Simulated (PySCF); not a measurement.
Zr(OH)3(NH2) (H₅NO₃Zr), SMILES [NH2][Zr]([OH])([OH])[OH], multiplicity 1. Atoms are numbered in the order given.

```xyz
10

Zr     0.0210     0.0275     0.0000
O      1.0139     0.3151     1.6427
H      1.4789     0.7033     2.3852
O      1.0139     0.3151    -1.6427
H      1.4789     0.7033    -2.3852
O     -1.5329     1.1998     0.0000
H     -2.4441     1.4963     0.0000
N     -0.5516    -1.9442     0.0000
H     -0.7247    -2.5174     0.8251
H     -0.7247    -2.5174    -0.8251
```

Geometry optimised at B3LYP-D3(BJ)/def2-SVP. The multiplicity is an assumed one; no other spin state was optimised. The structure was generated by enumeration; whether it is a known compound was not checked. The def2 effective core potentials stand for the cores of Zr; spin–orbit coupling is left out. Other conformers were not sampled.

All values below come from PySCF with HF/def2-TZVP.

ESP charges are fitted to the potential on shells at 1.4 to 2.0 van der Waals radii. Atomic charges (e):

```json
[
 {"atom": "Zr1", "Löwdin": "1.00", "Mulliken": "2.22", "ESP fit": "2.27"},
 {"atom": "O2", "Löwdin": "-0.43", "Mulliken": "-0.92", "ESP fit": "-1.06"},
 {"atom": "H3", "Löwdin": "0.17", "Mulliken": "0.35", "ESP fit": "0.50"},
 {"atom": "O4", "Löwdin": "-0.43", "Mulliken": "-0.92", "ESP fit": "-1.06"},
 {"atom": "H5", "Löwdin": "0.17", "Mulliken": "0.35", "ESP fit": "0.50"},
 {"atom": "O6", "Löwdin": "-0.43", "Mulliken": "-0.92", "ESP fit": "-1.12"},
 {"atom": "H7", "Löwdin": "0.16", "Mulliken": "0.35", "ESP fit": "0.52"},
 {"atom": "N8", "Löwdin": "-0.50", "Mulliken": "-1.02", "ESP fit": "-1.47"},
 {"atom": "H9", "Löwdin": "0.15", "Mulliken": "0.25", "ESP fit": "0.46"},
 {"atom": "H10", "Löwdin": "0.15", "Mulliken": "0.25", "ESP fit": "0.46"}
]
```
